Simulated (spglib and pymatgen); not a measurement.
The cell below is in an arbitrary setting: basis, origin, orientation and order of atoms are not standard.

```xyz
26
Lattice="-4.7862 0.0000 7.3525 -9.8188 -5.0988 7.3525 0.0000 -10.1976 0.0000" Properties=species:S:1:pos:R:3 pbc="T T T"
B     -5.5066    -6.7876     4.9833
B     -7.8997    -9.6430     8.6595
K     -3.6231    -2.3945     3.1767
K     -6.0162    -3.8385     6.8530
O     -6.3438    -7.6483     5.8332
O    -13.6301    -7.3883    13.6541
O     -8.6244   -13.0184     7.2030
O     -8.7707   -10.5883     7.9596
O     -9.4467    -5.1305     9.8330
O     -7.1973    -6.1982     7.8155
O     -2.1073   -10.4251     2.0356
O    -11.0175   -13.6098    10.8793
O    -11.1638    -5.8423    11.6358
O     -8.7369    -8.7823     9.5095
O     -4.7655    -7.6840     4.0782
O    -11.2370    -9.0423     9.9778
O     -7.1586    -8.7466     7.7544
O     -4.8042   -10.2324     4.1392
O     -4.5004    -6.0055     5.7119
O     -7.0536   -11.3001     6.1567
P     -7.4578    -7.4301     6.9354
P     -8.4339   -11.5795     6.7604
P    -10.8270    -4.8511    10.4366
P     -9.8509    -9.0005    10.6116
Pb    -2.5579    -6.2706     2.9150
Pb    -4.9510   -10.1600     6.5913
```

**Question.** Reduce this cell to its standard setting and name the space group.

**Answer.** Monoclinic, point group m, Pearson symbol mS52; the primitive cell holds 26 atoms. Sites, in one of the equivalent choices of origin:

Space group Cc (No. 9); a = 10.065 Å, b = 10.198 Å, c = 8.773 Å, α = γ = 90.00°, β = 123.06°

```
atom  site  symmetry       x       y       z
----  ----  --------  ------  ------  ------
K       4a         1  0.3057  0.0708  0.2459
B       4a         1  0.3760  0.6400  0.0002
P       4a         1  0.4436  0.4230  0.2347
P       4a         1  0.0519  0.3299  0.2585
Pb      4a         1  0.2168  0.6907  0.2815
O       4a         1  0.3608  0.3022  0.1150
O       4a         1  0.1223  0.0811  0.8209
O       4a         1  0.0422  0.4710  0.1983
O       4a         1  0.4538  0.1975  0.8406
O       4a         1  0.3609  0.5521  0.1233
O       4a         1  0.4042  0.4444  0.3846
O       4a         1  0.0078  0.2327  0.0954
O       4a         1  0.2289  0.2833  0.4011
```

Structure: Materials Project mp-1223679, relaxed with DFT. Analysis: spglib and pymatgen, 0.01 Å.
